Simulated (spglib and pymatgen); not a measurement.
**Li$_{2}$VOF$_{5}$ in Imm2**

Space group Imm2 (No. 44); a = 6.141 Å, b = 6.415 Å, c = 6.387 Å, α = β = γ = 90.00°

```
atom  site  symmetry       x       y       z
----  ----  --------  ------  ------  ------
Li      4c       .m.  0.2365  0.5000  0.0333
V       2a       mm2  0.0000  0.0000  0.0010
O       2a       mm2  0.0000  0.0000  0.2564
F       4d       m..  0.5000  0.2014  0.4779
F       4c       .m.  0.2116  0.5000  0.4446
F       2a       mm2  0.0000  0.0000  0.6712
```

Task: Decompose the zone-centre vibrations into irreducible representations and say which are IR or Raman active.

Result: Point group mm2, 9 atoms in the primitive cell, 27 modes. Γ = 9A1 + 3A2 + 8B1 + 7B2. Acoustic: A1 + B1 + B2. IR active: 8A1 + 7B1 + 6B2. Raman active: 8A1 + 3A2 + 7B1 + 6B2. Silent: none. (Labels as in phonopy's character tables, standard setting.)

Task: State what symmetry allows for the dielectric, piezoelectric and elastic tensors.

Result: 
```
Property                                                                                Value
------------------------  -------------------------------------------------------------------
Point group                                                                               mm2
Centre of inversion                                                                        no
Chiral (Sohncke) group                                                                     no
Spontaneous polarisation                                                allowed, components z
Dielectric tensor                                       3 independent; non-zero ε11, ε22, ε33
Piezoelectric tensor                          5 independent; non-zero d15, d24, d31, d32, d33
Elastic tensor            9 independent; non-zero C11, C12, C13, C22, C23, C33, C44, C55, C66
```

(Cartesian frame: a along x, b in the xy plane; Voigt indices.)

Structure: Materials Project mp-752498, relaxed with DFT. (spglib and pymatgen; tolerance 0.01 Å.)
